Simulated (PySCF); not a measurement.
Gas-phase reaction: 4 SiCl3NH2 + Si ⇌ Si(NH2)4 + 4 SiCl3

Energies from PySCF (xtb for GFN2), thermal terms from the rigid-rotor harmonic-oscillator model, ideal gas at 1 bar. † marks an energy on the PBE0/def2-TZVP geometry and frequencies; other levels use their own. MP2 and CCSD(T) freeze the core. 6-31G* has spherical d functions here. Open shells (unrestricted): Si (multiplicity 3, electronic degeneracy 9), SiCl3 (multiplicity 2); the rest are closed-shell singlets. GFN2 has no spin-polarisation term. Spin-orbit splitting is ignored; it lowers the true energy and changes the entropy of Si. B3LYP is the form with VWN-RPA correlation. SiCl3NH2, Si(NH2)4: computed as isolated molecules; such fragments, hydroxides, amides, oligomers or adducts are transient or little studied in the gas. MP2 isn't extrapolated to the basis-set limit; its ΔH°(298 K) is 327.4 kJ in def2-SVP and 295.3 kJ in def2-TZVPP. CCSD(T) isn't extrapolated to the basis-set limit. The harmonic model lacks anharmonicity and excited electronic states, which grow with temperature; levels with a mode under 35 cm⁻¹ are left out. Internal rotation in SiCl3NH2, Si(NH2)4 is treated as a harmonic vibration of one conformer, which makes the entropy rough.

| level | ΔE electronic, kJ | ΔH°(298 K), kJ | ΔS°(298 K), J/K | ΔG°(1000 K), kJ |
|---|---|---|---|---|
| B3LYP/6-31G* | 244 | 241 | 16 | 232 |
| B3LYP/def2-TZVP† | 218 | 215 | 9 | 214 |
| CCSD(T)/def2-SVP† | 327 | 324 | 9 | 323 |
| GFN2-xTB | 204 | 203 | 16 | 194 |
| HF/def2-TZVP† | 243 | 240 | 9 | 238 |
| MP2/def2-TZVPP† | 298 | 295 | 9 | 294 |
| PBE/def2-SVP | 219 | 215 | 14 | 208 |
| PBE0/def2-SVP† | 260 | 257 | 9 | 256 |
| r2SCAN/def2-TZVP† | 202 | 199 | 9 | 198 |
| ωB97M-V/def2-TZVP† | 296 | 293 | 9 | 292 |
| ωB97X-V/def2-TZVP† | 282 | 279 | 9 | 277 |
ΔH° is lowest at r2SCAN/def2-TZVP† and highest at CCSD(T)/def2-SVP†. No reference value is set beside these.
